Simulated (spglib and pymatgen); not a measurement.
# GdAgSe2: one structure

Space group I4₁md (No. 109); a = b = 5.717 Å, c = 12.309 Å, α = β = γ = 90.00°

| atom | site | symmetry | x | y | z |
|---|---|---|---|---|---|
| Gd | 4a | 2mm. | 0.0000 | 0.0000 | 0.9967 |
| Ag | 4a | 2mm. | 0.0000 | 0.0000 | 0.4669 |
| Se | 4a | 2mm. | 0.0000 | 0.0000 | 0.7629 |
| Se | 4a | 2mm. | 0.0000 | 0.0000 | 0.2336 |

Problem. Compute the powder pattern for Mo Kα radiation (λ = 0.71073 Å).

Solution. Simulated powder pattern, Mo Kα, λ = 0.71073 Å (kinematic, ideal powder, no thermal factors, no anomalous dispersion; the 30 strongest lines at most, above 1 %, up to 2θ = 45°):

```csv
2θ (°),I/Imax (%),hkl
7.86,8.3,(101)
12.07,20,(112)
13.26,51,(004)
14.28,100,(200)
18.09,10,(105)
19.54,74,(204)
20.25,40,(220)
22.40,5.4,(116)
23.12,10,(215)
23.65,7.1,(312)
24.29,40,(224)
26.71,4.4,(008)
28.80,14,(400)
30.38,4.2,(316)
30.41,12,(208)
30.92,4.4,(325)
30.99,5.9,(109)
31.82,17,(404)
32.28,20,(420)
33.75,8.4,(228)
34.28,8.6,(219)
35.04,25,(424)
37.31,3.2,(309)
39.68,4.9,(408)
40.14,5.1,(329)
41.18,4.4,(440)
42.38,7.8,(428)
42.81,4.1,(419)
43.45,6.1,(444)
43.80,3.5,(600)
```

The structure is the DFT-relaxed one (GGA, GGA+U or r2SCAN) of Materials Project entry mp-582282. By spglib and pymatgen, symprec 0.01 Å.
